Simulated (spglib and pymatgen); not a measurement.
A powder of MnBe4Al is cubic.

Simulated powder pattern, Cu Kα1, λ = 1.54056 Å (kinematic, ideal powder, no thermal factors, no anomalous dispersion; the 18 strongest lines at most, above 1 %, up to 2θ = 90°):

```tsv
2θ (°)	I/Imax (%)
25.39	98
29.40	16
42.06	100
49.77	93
52.14	6.7
60.99	7.7
67.15	16
69.13	4.4
76.85	29
82.48	26
```

Assign Miller indices and find the cell.

With 1/d² = (h² + k² + l²)/a², the values of sin²θ stand in the ratios 3 : 4 : 8 : 11 : 12 : 16 : 19 : 20 : 24 : 27. Centring F, a = b = c = 6.0715 Å, α = β = γ = 90.00°. Lines: 25.39° (111), 29.40° (200), 42.06° (220), 49.77° (311), 52.14° (222), 60.99° (400), 67.15° (331), 69.13° (420), 76.85° (422), 82.48° (511)+(333). The structure behind the pattern has space group F-43m (No. 216); the lines alone need not fix it.

Structure: Materials Project mp-1221618, relaxed with DFT. By spglib and pymatgen, symprec 0.01 Å.
